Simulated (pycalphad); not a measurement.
Source of the numbers: pycalphad with the COST 507 light-alloy database (1999); pressure 1 atm. These are 1990s assessments: newer ones move some temperatures and phases. Not assessed as a whole: an extrapolation from subsystems, which can miss ternary compounds. Phase fractions are per mole of atoms.

**Question.** Give the equilibrium state of Al-11.22Fe-7.849Mg-2.73Cu (wt.%) at 850 K.

**Answer.** liquid, fraction 0.577, with 0.05 Fe, 13.0 Mg, 4.8 Cu wt.%; AL13FE4, fraction 0.244, with 39.1 Fe, no Mg, no Cu wt.%; fcc, fraction 0.179, with 0.01 Fe, 4.3 Mg, 0.50 Cu wt.%.

**Question.** Give the equilibrium state of Al-11.22Fe-7.849Mg-2.73Cu (wt.%) at 1090 K.

**Answer.** liquid, fraction 0.791, with 2.1 Fe, 10.4 Mg, 3.6 Cu wt.%; AL13FE4, fraction 0.209, with 39.5 Fe, no Mg, no Cu wt.%.

Database names, with the compositions (at.%) that they take in these runs: AL13FE4: Al 76 Fe 24. An entry "none" or "no" means that the model of the phase leaves that element out.
